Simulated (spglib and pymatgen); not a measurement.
# La2Ge5Ir3: a form to analyse

An unreduced description of a crystal follows.

```
La2Ge5Ir3
1.0
   15.47624    -1.02709    -3.21413
   -8.31449    -1.65390    -0.47558
    1.03570     7.58175    -3.67923
Ge Ir La
10 6 4
Direct
  0.49501   0.14623   0.63774
  0.07363   0.13132   0.12283
  0.11973   0.67742   0.66893
  0.19835   0.34957   0.84108
  0.61973   0.67742   0.66893
  0.69835   0.66251   0.15402
  0.99501   0.45917   0.95068
  0.34668   0.40437   0.39588
  0.57363   0.13132   0.12283
  0.84668   0.40437   0.39588
  0.34668   0.90437   0.89588
  0.73728   0.93427   0.42578
  0.23728   0.15567   0.64718
  0.95608   0.65307   0.14458
  0.84668   0.90437   0.89588
  0.45608   0.87447   0.36598
  0.22826   0.80584   0.29735
  0.46510   0.54268   0.03419
  0.96510   0.00290   0.49441
  0.72826   0.26606   0.75757
```

Problem. What is the symmetry of this crystal? Give space group, standard cell and sites.

Solution. Orthorhombic, point group mmm, Pearson symbol oI40; the primitive cell holds 20 atoms. Sites, in one of the equivalent choices of origin:

Space group Ibam (No. 72); a = 10.2656 Å, b = 12.0630 Å, c = 6.1212 Å, α = β = γ = 90.00°

| atom | site | symmetry | x | y | z |
|---|---|---|---|---|---|
| La | 8j | ..m | 0.2699 | 0.3684 | 0.0000 |
| Ge | 8g | .2. | 0.0000 | 0.2731 | 0.2500 |
| Ge | 4a | 222 | 0.0000 | 0.0000 | 0.2500 |
| Ge | 8j | ..m | 0.3435 | 0.1017 | 0.0000 |
| Ir | 8j | ..m | 0.1107 | 0.1406 | 0.0000 |
| Ir | 4b | 222 | 0.0000 | 0.5000 | 0.2500 |

The structure is the DFT-relaxed one (GGA, GGA+U or r2SCAN) of Materials Project entry mp-621659. Worked out with spglib and pymatgen to 0.01 Å.
